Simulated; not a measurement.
Reaction: Ge2H6 (SMILES [GeH3][GeH3]) → Ge2H5 (SMILES [GeH2][GeH3], doublet) + H (doublet) (the Ge-H bond breaks)
Each species at its own B3LYP-D3(BJ)/def2-TZVP minimum.

Total energies in hartree. Open shells are spin-unrestricted; no spin-orbit coupling. Cores are frozen in correlated methods (noble-gas shells, and filled d and f shells in the p block). No relativity. For partners of very few electrons the exact lower level stands in for a higher one.

| species | HF/cc-pVTZ | CCSD(T)/cc-pVTZ | HF/cc-pVQZ | CCSD(T)/cc-pVQZ | CCSDT(Q)/cc-pVTZ |
|---|---|---|---|---|---|
| 1: Ge2H6 (SMILES [GeH3][GeH3]) | -4154.29761 | -4154.60725 | -4154.30521 | -4154.62949 | -4154.60883 |
| 2: Ge2H5 (SMILES [GeH3][GeH2], doublet) | -4153.69165 | -4153.97137 | -4153.69892 | -4153.99215 | -4153.97300 |
| 3: H (doublet) | -0.49981 | -0.49981 | -0.49995 | -0.49995 | -0.49981 |

Problem. Work out the bond dissociation energy (electronic) in kcal/mol: take Hartree-Fock from cc-pVQZ, extrapolate the CCSD(T) correlation energy as X^-3 (X = 3, 4), and add CCSDT(Q) - CCSD(T) in cc-pVTZ. 1 hartree = 627.51 kcal/mol.

Solution. 
Species 1: correlation (64·(-0.32428) - 27·(-0.30964))/37 = -0.33496; step -0.00158; E1 = -4154.30521 + (-0.33496) + (-0.00158) = -4154.64175
Species 2: correlation (64·(-0.29323) - 27·(-0.27972))/37 = -0.30309; step -0.00163; E2 = -4153.69892 + (-0.30309) + (-0.00163) = -4154.00364
Species 3: correlation (64·(0.00000) - 27·(0.00000))/37 = 0.00000; step +0.00000; E3 = -0.49995 + (0.00000) + (+0.00000) = -0.49995
-1·E1 +1·E2 +1·E3 = 0.13816 hartree = 86.7 kcal/mol.
